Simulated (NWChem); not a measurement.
Species: C3H6Se; SMILES C=C[Se]C

```xyz
10

C     -0.1132    -2.4190     0.1312
C     -0.5666    -1.1990    -0.1663
Se     0.4554     0.3859    -0.0208
C     -1.0212     1.6413     0.1039
H      0.8841    -2.5876     0.5480
H     -0.7373    -3.2992    -0.0465
H     -1.5733    -1.0570    -0.5764
H     -1.6843     1.5423    -0.7664
H     -0.5812     2.6476     0.1025
H     -1.5853     1.4941     1.0341
```
Atoms are numbered in this order, from 1.

Program: NWChem. Medium grid unless said otherwise, to which SCAN and Minnesota functionals are sensitive. Geometry: optimised at PBE0/def2-SVP. Total energies of different functionals are on different scales.

```json
[
 {"level": "PBE/def2-SVP", "energy (Ha)": "-2518.5427", "highest occupied level (eV)": "…", "orbital gap (eV)": "…", "dipole (D)": "1.32"},
 {"level": "B3LYP/def2-SVP", "energy (Ha)": "-2519.1065", "highest occupied level (eV)": "-5.65", "orbital gap (eV)": "5.61", "dipole (D)": "1.30"},
 {"level": "LDA (Slater exchange, VWN5)/def2-SVP", "energy (Ha)": "-2514.5384", "highest occupied level (eV)": "-4.92", "orbital gap (eV)": "3.93", "dipole (D)": "1.38"},
 {"level": "PBE0/def2-SVP", "energy (Ha)": "-2518.6384", "highest occupied level (eV)": "-5.91", "orbital gap (eV)": "6.04", "dipole (D)": "1.37"},
 {"level": "r2SCAN/def2-SVP", "energy (Ha)": "-2518.9863", "highest occupied level (eV)": "-5.07", "orbital gap (eV)": "4.40", "dipole (D)": "1.41"},
 {"level": "PW6B95/def2-SVP", "energy (Ha)": "-2520.3044", "highest occupied level (eV)": "-5.96", "orbital gap (eV)": "6.20", "dipole (D)": "1.30"}
]
```

### Question
What belongs in the gaps?

### Answer

- PBE/def2-SVP, highest occupied level (eV): -4.81
- PBE/def2-SVP, orbital gap (eV): 4.00
